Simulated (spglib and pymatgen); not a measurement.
Space group P4/nmm, origin choice 1 (No. 129); a = b = 5.8460 Å, c = 8.4130 Å, α = β = γ = 90.00°

```tsv
atom	site	symmetry	x	y	z
K	2a	-4m2	0.0000	0.0000	0.0000
Na	2c	4mm	0.0000	0.5000	0.2415
La	2b	-4m2	0.5000	0.5000	0.5000
Nb	2c	4mm	0.5000	0.0000	0.2553
O	2c	4mm	0.5000	0.0000	0.0333
O	8j	..m	0.2708	0.2292	0.3271
```

In the conventional cell, repeated periodically, the Na atom at (0.0000, 0.5000, 0.2415) of the first cell is removed; no atom relaxes.

Problem. What space group results, and how do the sites split?

Solution. Tetragonal, point group 4mm (order 8, from 16), Pearson symbol tP17. (No energy is implied.) Sites in one of the equivalent settings:

Space group P4mm (No. 99); a = 5.8460 Å, b = 5.8460 Å, c = 8.4130 Å, α = 90.00°, β = 90.00°, γ = 90.00°

```csv
atom,site,symmetry,x,y,z
K,2c,2mm.,0.0000,0.5000,0.0000
Na,1b,4mm,0.5000,0.5000,0.7585
La,2c,2mm.,0.0000,0.5000,0.5000
Nb,1a,4mm,0.0000,0.0000,0.7447
Nb,1b,4mm,0.5000,0.5000,0.2553
O,1a,4mm,0.0000,0.0000,0.9667
O,1b,4mm,0.5000,0.5000,0.0333
O,4d,..m,0.2292,0.2292,0.6729
O,4d,..m,0.2708,0.2708,0.3271
```

Structure: Materials Project mp-10942, relaxed with DFT. Analysis: spglib and pymatgen, 0.01 Å.
